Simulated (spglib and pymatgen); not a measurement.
## Cs2WBr6 structure problem

Consider the following.

```xyz
9
Lattice="0.0000 5.4252 5.4252 5.4252 0.0000 5.4252 5.4252 5.4252 0.0000" Properties=species:S:1:pos:R:3 pbc="T T T"
Cs     8.1377     8.1377     8.1377
Cs     2.7126     2.7126     2.7126
W      0.0000     0.0000     0.0000
Br     5.4252     5.4252     2.5474
Br     5.4252     5.4252     8.3029
Br     2.5474     5.4252     5.4252
Br     8.3029     5.4252     5.4252
Br     5.4252     2.5474     5.4252
Br     5.4252     8.3029     5.4252
```

Find the space group, the conventional cell and the occupied Wyckoff positions.

Cubic, point group m-3m, Pearson symbol cF36; the primitive cell holds 9 atoms. Sites, in one of the equivalent choices of origin:

Space group Fm-3m (No. 225); a = b = c = 10.8503 Å, α = β = γ = 90.00°

```json
[
 {"atom": "Cs", "site": "8c", "symmetry": "-43m", "x": "0.2500", "y": "0.2500", "z": "0.2500"},
 {"atom": "W", "site": "4a", "symmetry": "m-3m", "x": "0.0000", "y": "0.0000", "z": "0.0000"},
 {"atom": "Br", "site": "24e", "symmetry": "4m.m", "x": "0.0000", "y": "0.0000", "z": "0.2348"}
]
```

The structure is the DFT-relaxed one (GGA, GGA+U or r2SCAN) of Materials Project entry mp-541753. Analysis: spglib and pymatgen, 0.01 Å.
